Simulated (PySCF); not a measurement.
Gas-phase reaction: 2 WF₆ + 2 HF + 2 N = 2 WF₄NH + 3 F₂

Computed with PySCF and rigid-rotor harmonic-oscillator thermochemistry at 1 bar. † marks an energy on the PBE0/def2-TZVP geometry and frequencies. CCSD(T) freezes the core. Open shells (unrestricted): N (multiplicity 4); the rest are closed-shell singlets. B3LYP is the form with VWN-RPA correlation. W: scalar-relativistic def2 core potential, no spin-orbit coupling. WF₄NH: computed as isolated molecules; such fragments, hydroxides, amides, oligomers or adducts are transient or little studied in the gas. CCSD(T) isn't extrapolated to the basis-set limit. The harmonic model lacks anharmonicity and excited electronic states, which grow with temperature; levels with a mode under 35 cm⁻¹ are left out. Soft modes under 120 cm⁻¹ make the harmonic entropy rough for WF₄NH. Warning, large T1 diagnostic: WF₆ (CCSD(T)/def2-SVP†).

ΔH° and ΔS° at 298 K: B3LYP/def2-TZVP† 780 kJ, -59 J/K; BLYP/def2-TZVP† 693 kJ, -59 J/K; CCSD(T)/def2-SVP† 845 kJ, -59 J/K; HF/def2-TZVP† 1417 kJ, -59 J/K.

Problem. With the heat capacities included, give log10 K (1 bar) at 500, 1200, 1800, 2000, 2500 K from B3LYP/def2-TZVP†, BLYP/def2-TZVP†, CCSD(T)/def2-SVP†, HF/def2-TZVP†.

Solution. 
```tsv
T (K)	B3LYP/def2-TZVP†	BLYP/def2-TZVP†	CCSD(T)/def2-SVP†	HF/def2-TZVP†
500	-84.7	-75.7	-91.6	-151.2
1200	-37.7	-33.9	-40.6	-65.4
1800	-26.6	-24.1	-28.5	-45.1
2000	-24.4	-22.1	-26.1	-41.0
2500	-20.4	-18.6	-21.8	-33.7
```
